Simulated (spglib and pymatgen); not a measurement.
Cs2LiPrI6: one structure

A powder of Cs₂LiPrI₆ is cubic.

Simulated powder pattern, Cu Kα, λ = 1.54184 Å (kinematic, ideal powder, no thermal factors, no anomalous dispersion; the 18 strongest lines at most, above 1 %, up to 2θ = 90°):

```
2θ (°)  I/Imax (%)
------  ----------
12.48          8.0
14.42          7.0
20.44          7.8
24.02          9.0
25.11          100
29.07           92
31.74          6.7
32.59          3.7
35.80          3.7
41.58           68
49.19           46
51.53           24
57.62          3.6
60.25           11
66.32           19
68.27           31
75.86           23
81.39           14
```

Problem. Index the lines and give the lattice centring and cell parameters.

Solution. Centring F, a = b = c = 12.287 Å, α = β = γ = 90.00°. Lines: 12.48° (111), 14.42° (200), 20.44° (220), 24.02° (311), 25.11° (222), 29.07° (400), 31.74° (331), 32.59° (420), 35.80° (422), 41.58° (440), 49.19° (622), 51.53° (444), 57.62° (731)+(553), 60.25° (800), 66.32° (662), 68.27° (840), 75.86° (844), 81.39° (10 2 2)+(666). The structure behind the pattern has space group Fm-3m (No. 225); the lines alone need not fix it.

Coordinates from mp-1113008 of the Materials Project (computed, not measured). (spglib and pymatgen; tolerance 0.01 Å.)
